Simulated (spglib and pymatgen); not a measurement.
Space group P6₃mc (No. 186); a = 4.8568 Å, b = 4.8568 Å, c = 7.7272 Å, α = 90.00°, β = 90.00°, γ = 120.00°

```
atom  site  symmetry       x       y       z
----  ----  --------  ------  ------  ------
Nd      2a       3m.  0.0000  0.0000  0.0113
Ag      2b       3m.  0.6667  0.3333  0.3214
Pb      2b       3m.  0.3333  0.6667  0.2308
```

All Nd atoms are moved by 0.15 Å along [111], the rest is kept.

Problem. What space group results, and how do the sites split?

Solution. Monoclinic, point group m (order 2, from 12), Pearson symbol mS12. (No energy is implied.) Sites in one of the equivalent settings:

Space group Cc (No. 9); a = 4.8568 Å, b = 8.4123 Å, c = 7.7272 Å, α = 90.00°, β = 90.00°, γ = 90.00°

| atom | site | symmetry | x | y | z |
|---|---|---|---|---|---|
| Nd | 4a | 1 | 0.0164 | 0.0000 | 0.0277 |
| Ag | 4a | 1 | 0.0000 | 0.3333 | 0.3214 |
| Pb | 4a | 1 | 0.0000 | 0.6667 | 0.2308 |

Structure: Materials Project mp-20880, relaxed with DFT. By spglib and pymatgen, symprec 0.01 Å.
